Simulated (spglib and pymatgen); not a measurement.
Simulated powder pattern, Fe Kα, λ = 1.93735 Å (kinematic, ideal powder, no thermal factors, no anomalous dispersion; the 14 strongest lines at most, above 1 %, up to 2θ = 90°):

```csv
2θ (°),I/Imax (%)
17.76,100
22.93,11
25.13,5.7
35.97,22
45.26,6.8
46.84,5.6
46.92,5.7
49.06,24
51.59,19
52.87,19
67.61,5.2
68.57,5.3
80.08,5.4
81.22,5.3
```

Task: Which structure gives this pattern?
A. K2NiO2, I4/mmm (No. 139), a = b = 3.9237 Å, c = 12.7397 Å, α = β = γ = 90.00°
B. Mn(AsO3)2, P-31m (No. 162), a = b = 4.8130 Å, c = 4.6815 Å, α = β = 90.00°, γ = 120.00°
C. KTlO2, R-3m, hexagonal axes (No. 166), a = b = 3.4535 Å, c = 18.3067 Å, α = β = 90.00°, γ = 120.00°
D. KMn2O4, P-1 (No. 2), a = 2.9843 Å, b = 5.0585 Å, c = 6.5005 Å, α = 105.00°, β = 91.18°, γ = 93.57°

Result: D, KMn2O4, P-1 (No. 2), a = 2.9843 Å, b = 5.0585 Å, c = 6.5005 Å, α = 105.00°, β = 91.18°, γ = 93.57°

Other candidates: Mn(AsO3)2, DFT-relaxed, Materials Project mp-19409; K2NiO2, DFT-relaxed, Materials Project mp-19252; KTlO2, DFT-relaxed, Materials Project mp-8175.

Coordinates from mp-1003314 of the Materials Project (computed, not measured). Worked out with spglib and pymatgen to 0.01 Å.
